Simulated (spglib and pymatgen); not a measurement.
## La3TiAlS7: one structure

```
La3TiAlS7
1.0
   10.41235     0.00000     0.00000
   -5.20618     9.01736     0.00000
    0.00000     0.00000     5.83747
La Ti Al S
6 2 2 14
Direct
  0.12956   0.37288   0.23886
  0.75668   0.12956   0.73886
  0.62712   0.75668   0.23886
  0.87044   0.62712   0.73886
  0.24332   0.87044   0.23886
  0.37288   0.24332   0.73886
  0.00000   0.00000   0.99888
  0.00000   0.00000   0.49888
  0.33333   0.66667   0.65422
  0.66667   0.33333   0.15422
  0.07891   0.22951   0.75039
  0.84940   0.07891   0.25039
  0.77049   0.84940   0.75039
  0.92109   0.77049   0.25039
  0.15060   0.92109   0.75039
  0.22951   0.15060   0.25039
  0.40903   0.51438   0.50988
  0.89465   0.40903   0.00988
  0.48562   0.89465   0.50988
  0.59097   0.48562   0.00988
  0.10535   0.59097   0.50988
  0.51438   0.10535   0.00988
  0.33333   0.66667   0.03187
  0.66667   0.33333   0.53187
```

Question: Compute the reciprocal basis b1, b2, b3 (a_i·b_j = 2π δ_ij).

Answer: rows in 1/Å:
```
0.6034  0.3484  0.0000
0.0000  0.6968  0.0000
0.0000  0.0000  1.0764
```

Zone volume 0.4526 Å⁻³.

Question: Reduce the Γ-centred 3×3×4 Monkhorst–Pack mesh by symmetry and time reversal: how many points are left?

Answer: 9 of 36.

Question: Which high-symmetry points and path would a band plot use?

Answer: One answer among several that fit: the path of Hinuma et al. (seekpath, lattice type hP2): Γ–M, M–K, K–Γ, Γ–A, A–L, L–H, H–A, L–M, H–K.

| point | k1 | k2 | k3 |
|---|---|---|---|
| Γ | 0.0000 | 0.0000 | 0.0000 |
| M | 0.5000 | 0.0000 | 0.0000 |
| K | 0.3333 | 0.3333 | 0.0000 |
| A | 0.0000 | 0.0000 | 0.5000 |
| L | 0.5000 | 0.0000 | 0.5000 |
| H | 0.3333 | 0.3333 | 0.5000 |

Structure: Materials Project mp-1191294, relaxed with DFT. (spglib and pymatgen; tolerance 0.01 Å.)
